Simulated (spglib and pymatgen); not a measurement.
**Y$_{6}$Fe$_{23}$: one structure**

An unreduced description of a crystal follows.

```
Y6Fe23
1.0
    6.02198     0.00000     6.02198
    6.02198    12.04397     6.02198
    0.00000     6.02198     6.02198
Fe Y
23 6
Cartesian
  7.71235  13.70037  10.85197
  9.49413  13.70037  12.63375
  5.59225   5.55829   8.73187
  3.47215   7.67839   4.82999
  3.47215   3.43819   4.82999
  7.06077   7.02681  10.20039
  7.06077   4.08977   7.26335
 10.14571  10.11176  10.20039
  1.03879   4.08977   4.17841
  1.69037   7.67839   6.61177
  5.59225   2.54730   5.72088
  4.12373   7.02681   7.26335
  4.12373   1.00483   4.17841
  7.71235   9.46017  10.85197
  7.06077   7.02681   7.26335
  2.58126   5.55829   5.72088
  4.12373   4.08977   7.26335
  8.60324  11.58027  11.74286
  8.60324   8.56928   8.73187
  5.59225   8.56928   5.72088
  7.71235  15.48216  12.63375
  3.47215   9.46017   6.61177
  2.58126   2.54730   2.70989
  5.59225   9.06116   8.73187
  3.07314  11.58027   8.73187
  5.59225  11.58028   6.21276
  8.11137  11.58028   8.73187
  5.59225  14.09939   8.73187
  5.59225  11.58027  11.25099
```

Determine the space group and list the independent atoms.

Cubic, point group m-3m, Pearson symbol cF116; the primitive cell holds 29 atoms. Sites, in one of the equivalent choices of origin:

Space group Fm-3m (No. 225); a = b = c = 12.0440 Å, α = β = γ = 90.00°

| atom | site | symmetry | x | y | z |
|---|---|---|---|---|---|
| Y | 24e | 4m.m | 0.0000 | 0.0000 | 0.2092 |
| Fe | 4b | m-3m | 0.5000 | 0.5000 | 0.5000 |
| Fe | 24d | m.mm | 0.0000 | 0.2500 | 0.2500 |
| Fe | 32f | .3m | 0.3781 | 0.3781 | 0.3781 |
| Fe | 32f | .3m | 0.1760 | 0.1760 | 0.1760 |

Coordinates from mp-30641 of the Materials Project (computed, not measured). (spglib and pymatgen; tolerance 0.01 Å.)
